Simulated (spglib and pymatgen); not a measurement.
Y3Zn11 in Immm

Space group Immm (No. 71); a = 4.331 Å, b = 8.810 Å, c = 12.816 Å, α = 90.00°, β = 90.00°, γ = 90.00°

| atom | site | symmetry | x | y | z |
|---|---|---|---|---|---|
| Y | 2a | mmm | 0.0000 | 0.0000 | 0.0000 |
| Y | 4i | mm2 | 0.0000 | 0.0000 | 0.2944 |
| Zn | 2d | mmm | 0.0000 | 0.5000 | 0.0000 |
| Zn | 4h | m2m | 0.0000 | 0.1859 | 0.5000 |
| Zn | 8l | m.. | 0.0000 | 0.3604 | 0.3418 |
| Zn | 8l | m.. | 0.0000 | 0.2821 | 0.1389 |

### Question
How many optical modes are there at Γ, of which symmetry, and which show in IR and Raman spectra?

### Answer
Point group mmm, 14 atoms in the primitive cell, 42 modes. Γ = 6Ag + 3B1g + 3B2g + 6B3g + 2Au + 8B1u + 8B2u + 6B3u. Acoustic: B1u + B2u + B3u. IR active: 7B1u + 7B2u + 5B3u. Raman active: 6Ag + 3B1g + 3B2g + 6B3g. Silent: 2Au. (Labels as in phonopy's character tables, standard setting.)

Structure: Materials Project mp-1103536, relaxed with DFT. Worked out with spglib and pymatgen to 0.01 Å.
